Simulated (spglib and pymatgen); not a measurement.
KGa3: one structure

An unreduced description of a crystal follows.

```cif
data_Ga9K3
_chemical_formula_sum 'Ga9 K3'
_space_group_name_H-M_alt 'P 1'
_space_group_IT_number 1
_cell_length_a 6.23286
_cell_length_b 8.57491
_cell_length_c 12.29741
_cell_angle_alpha 151.824
_cell_angle_beta 75.320
_cell_angle_gamma 111.311
loop_
_space_group_symop_operation_xyz
  'x, y, z'
loop_
_atom_site_label
_atom_site_type_symbol
_atom_site_fract_x
_atom_site_fract_y
_atom_site_fract_z
_atom_site_occupancy
Ga1 Ga 0.63348 0.25780 0.67671 1
Ga2 Ga 0.29208 0.76891 0.84708 1
Ga3 Ga 0.11182 0.91706 0.76717 1
Ga4 Ga 0.94145 0.89418 0.08503 1
Ga5 Ga 0.21962 0.93440 0.56891 1
Ga6 Ga 0.02136 0.25780 0.67671 1
Ga7 Ga 0.70350 0.76891 0.84708 1
Ga8 Ga 0.94145 0.30560 0.49645 1
Ga9 Ga 0.11182 0.30494 0.15505 1
K1 K 0.71962 0.43440 0.06891 1
K2 K 0.59308 0.55478 0.44237 1
K3 K 0.34616 0.81402 0.19545 1
```

**Question.** Find the space group, the conventional cell and the occupied Wyckoff positions.

**Answer.** Tetragonal, point group -42m, Pearson symbol tI24; the primitive cell holds 12 atoms. Sites, in one of the equivalent choices of origin:

Space group I-4m2 (No. 119); a = b = 6.2329 Å, c = 14.7112 Å, α = β = γ = 90.00°

```tsv
atom	site	symmetry	x	y	z
K	4f	2mm.	0.0000	0.5000	0.1265
K	2b	-4m2	0.0000	0.0000	0.5000
Ga	8i	.m.	0.2057	0.0000	0.2782
Ga	8i	.m.	0.3061	0.0000	0.1078
Ga	2a	-4m2	0.0000	0.0000	0.0000
```

Structure: Materials Project mp-181, relaxed with DFT. By spglib and pymatgen, symprec 0.01 Å.
